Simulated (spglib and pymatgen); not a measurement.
Film: Al2CoO4, Fd-3m, origin choice 1 (No. 227), a = b = c = 8.0804 Å, α = β = γ = 90.00°.

Substrate: CaF2, Fm-3m (No. 225), a = b = c = 5.5160 Å, α = β = γ = 90.00°; face (110).

How well do low-index faces of Al2CoO4 match CaF2 (110)? Give a small common cell within about 3 % in length and 1 % in angle.

Several could match; the one computed here: lattice matching after Zur and McGill, cells up to 250 Å², about 3 % in length and 1 % in angle, strain as put on the film; geometry alone, chemistry at the interface ignored.

```
film face  film meshes  substrate meshes  area (Å²)  side 1 (Å)  side 2 (Å)  angle (°)  strain 1 (%)  strain 2 (%)
---------  -----------  ----------------  ---------  ----------  ----------  ---------  ------------  ------------
(001)             none                 –          –           –           –          –             –             –
(110)                4                 9      193.6       11.70       16.55       90.0          +2.4          +2.4
(111)             none                 –          –           –           –          –             –             –
(211)             none                 –          –           –           –          –             –             –
```

CaF2: The structure is the DFT-relaxed one (GGA, GGA+U or r2SCAN) of Materials Project entry mp-2741.

Coordinates from mp-36447 of the Materials Project (computed, not measured). Analysis: spglib and pymatgen, 0.01 Å.
